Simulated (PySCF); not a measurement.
Gas-phase reaction: 3 Sn(CH3)4 = 3 SnH2 + C6H6 + 6 CH4

Computed with PySCF and rigid-rotor harmonic-oscillator thermochemistry at 1 bar. † marks an energy on the PBE0/def2-TZVP geometry and frequencies; other levels use their own. MP2 and CCSD(T) freeze the core. All species are closed-shell singlets. B3LYP is the form with VWN-RPA correlation. Sn: scalar-relativistic def2 core potential, no spin-orbit coupling. SnH2: computed as isolated molecules; such fragments, hydroxides, amides, oligomers or adducts are transient or little studied in the gas. MP2 isn't extrapolated to the basis-set limit. CCSD(T) isn't extrapolated to the basis-set limit.

```json
[
 {"level": "B3LYP/def2-TZVP†", "ΔH°(298 K), kJ": "?"},
 {"level": "CCSD(T)/def2-SVP†", "ΔH°(298 K), kJ": "?"},
 {"level": "M06-2X/def2-TZVP†", "ΔH°(298 K), kJ": "?"},
 {"level": "MP2/def2-TZVPP†", "ΔH°(298 K), kJ": "482"},
 {"level": "PBE/def2-SVP", "ΔH°(298 K), kJ": "273"},
 {"level": "r2SCAN/def2-TZVP†", "ΔH°(298 K), kJ": "386"},
 {"level": "LDA/def2-TZVP†", "ΔH°(298 K), kJ": "498"},
 {"level": "ωB97M-V/def2-TZVP†", "ΔH°(298 K), kJ": "396"},
 {"level": "ωB97X-V/def2-TZVP†", "ΔH°(298 K), kJ": "?"}
]
```

Q: Some entries are withheld; supply them.

A: 
- B3LYP/def2-TZVP†, ΔH°(298 K), kJ: 219
- CCSD(T)/def2-SVP†, ΔH°(298 K), kJ: 268
- M06-2X/def2-TZVP†, ΔH°(298 K), kJ: 436
- ωB97X-V/def2-TZVP†, ΔH°(298 K), kJ: 433
